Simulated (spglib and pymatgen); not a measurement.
Simulated powder pattern, Co Kα, λ = 1.79026 Å (kinematic, ideal powder, no thermal factors, no anomalous dispersion; the 14 strongest lines at most, above 1 %, up to 2θ = 90°):

| 2θ (°) | I/Imax (%) |
|---|---|
| 17.13 | 28 |
| 28.58 | 15 |
| 30.16 | 97 |
| 34.67 | 35 |
| 39.12 | 100 |
| 44.90 | 31 |
| 45.12 | 30 |
| 53.25 | 18 |
| 59.82 | 22 |
| 69.31 | 14 |
| 69.47 | 14 |
| 71.02 | 18 |
| 73.67 | 14 |
| 73.98 | 14 |

**Question.** Which structure gives this pattern?
(A) LiGa(SiO3)2, C2/c (No. 15), a = 9.7376 Å, b = 8.7102 Å, c = 5.3401 Å, α = γ = 90.00°, β = 110.82°
(B) CsLiCrO4, P2₁/c (No. 14), a = 5.7298 Å, b = 9.1390 Å, c = 11.3947 Å, α = γ = 90.00°, β = 119.56°
(C) Cs2Li3GaO4, Ibam (No. 72), a = 5.0912 Å, b = 10.1283 Å, c = 12.0180 Å, α = β = γ = 90.00°
(D) Rb2Li3GaO4, Ibam (No. 72), a = 4.9881 Å, b = 9.9103 Å, c = 11.6470 Å, α = β = γ = 90.00°

**Answer.** C, Cs2Li3GaO4, Ibam (No. 72), a = 5.0912 Å, b = 10.1283 Å, c = 12.0180 Å, α = β = γ = 90.00°

Other candidates: CsLiCrO4, DFT-relaxed, Materials Project mp-561778; Rb2Li3GaO4, DFT-relaxed, Materials Project mp-1209478; LiGa(SiO3)2, DFT-relaxed, Materials Project mp-6745.

Structure: Materials Project mp-555140, relaxed with DFT. By spglib and pymatgen, symprec 0.01 Å.
